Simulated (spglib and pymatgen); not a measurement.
The cell below is in an arbitrary setting: basis, origin, orientation and order of atoms are not standard.

```
CELL_PARAMETERS angstrom
      2.01006     1.16051     6.60554
      0.00000     0.00000    19.81662
      4.02011    -2.32101     6.60554
ATOMIC_POSITIONS crystal
  Gd 0.76791 0.69665 0.44836
  Gd 0.76791 0.19665 0.94836
  Na 0.76791 0.19665 0.44836
  Na 0.76791 0.69665 0.94836
  S  0.76791 0.44023 0.44836
  S  0.76791 0.94023 0.94836
  S  0.76791 0.95307 0.44836
  S  0.76791 0.45307 0.94836
```

Find the space group, the conventional cell and the occupied Wyckoff positions.

Trigonal, point group -3m, Pearson symbol hR4; the primitive cell holds 4 atoms. Sites, in one of the equivalent choices of origin:

Space group R-3m, hexagonal axes (No. 166); a = 4.020 Å, b = 4.020 Å, c = 19.817 Å, α = 90.00°, β = 90.00°, γ = 120.00°

```csv
atom,site,symmetry,x,y,z
Na,3b,-3m,0.0000,0.0000,0.5000
Gd,3a,-3m,0.0000,0.0000,0.0000
S,6c,3m,0.0000,0.0000,0.2564
```

Coordinates from mp-8260 of the Materials Project (computed, not measured). (spglib and pymatgen; tolerance 0.01 Å.)
